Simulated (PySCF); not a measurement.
Gas-phase reaction: 2 ZrCl₃OH + O₂ = 2 ZrOCl₂ + 2 HOCl

Energies from PySCF, thermal terms from the rigid-rotor harmonic-oscillator model, ideal gas at 1 bar. † marks an energy on the PBE0/def2-TZVP geometry and frequencies; other levels use their own. MP2 freezes the core. Open shells (unrestricted): O₂ (multiplicity 3); the rest are closed-shell singlets. Zr: scalar-relativistic def2 core potential, no spin-orbit coupling. ZrCl₃OH, ZrOCl₂: computed as isolated molecules; such fragments, hydroxides, amides, oligomers or adducts are transient or little studied in the gas. MP2 isn't extrapolated to the basis-set limit; its ΔH°(298 K) is 681.2 kJ in def2-SVP and 592.1 kJ in def2-TZVPP. The harmonic model lacks anharmonicity and excited electronic states, which grow with temperature; levels with a mode under 35 cm⁻¹ are left out. Soft modes under 120 cm⁻¹ make the harmonic entropy rough for ZrCl₃OH, ZrOCl₂.

```json
[
 {"level": "MP2/def2-SVP†", "ΔE electronic, kJ": "682", "ΔH°(298 K), kJ": "681", "ΔS°(298 K), J/K": "182", "ΔG°(1200 K), kJ": "485"},
 {"level": "MP2/def2-TZVPP†", "ΔE electronic, kJ": "593", "ΔH°(298 K), kJ": "592", "ΔS°(298 K), J/K": "182", "ΔG°(1200 K), kJ": "396"},
 {"level": "PBE/def2-SVP", "ΔE electronic, kJ": "699", "ΔH°(298 K), kJ": "695", "ΔS°(298 K), J/K": "184", "ΔG°(1200 K), kJ": "495"},
 {"level": "LDA/def2-TZVP†", "ΔE electronic, kJ": "655", "ΔH°(298 K), kJ": "654", "ΔS°(298 K), J/K": "182", "ΔG°(1200 K), kJ": "457"},
 {"level": "ωB97X-V/def2-TZVP†", "ΔE electronic, kJ": "675", "ΔH°(298 K), kJ": "674", "ΔS°(298 K), J/K": "182", "ΔG°(1200 K), kJ": "478"}
]
```
ΔH° is lowest at MP2/def2-TZVPP† and highest at PBE/def2-SVP. No reference value is set beside these.
